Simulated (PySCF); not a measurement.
Gas-phase reaction: 2 GeO + 2 Ge₂H₆ = 6 GeH₂ + O₂

Method: PySCF energies plus ideal-gas RRHO corrections (1 bar). † marks an energy on the PBE0/def2-TZVP geometry and frequencies; other levels use their own. MP2 freezes the core. 6-31G* has spherical d functions here. Open shells (unrestricted): O₂ (multiplicity 3); the rest are closed-shell singlets. Ge: all electrons, no relativistic terms. GeH₂: computed as isolated molecules; such fragments, hydroxides, amides, oligomers or adducts are transient or little studied in the gas. MP2 isn't extrapolated to the basis-set limit.

PBE/def2-TZVP† gives ΔH°(298 K) = 1234 kJ.

Question: What do HF/6-31G*, MP2/def2-TZVPP†, HF/def2-TZVP† give?

Answer: HF/6-31G*: 968 kJ; MP2/def2-TZVPP†: 1431 kJ; HF/def2-TZVP†: 995 kJ. For scale, ΔH°(298 K) is 1234 kJ at this level, 1209 kJ at ωB97M-V/def2-TZVP†, and runs from 968 to 1431 kJ over the 19 levels computed.
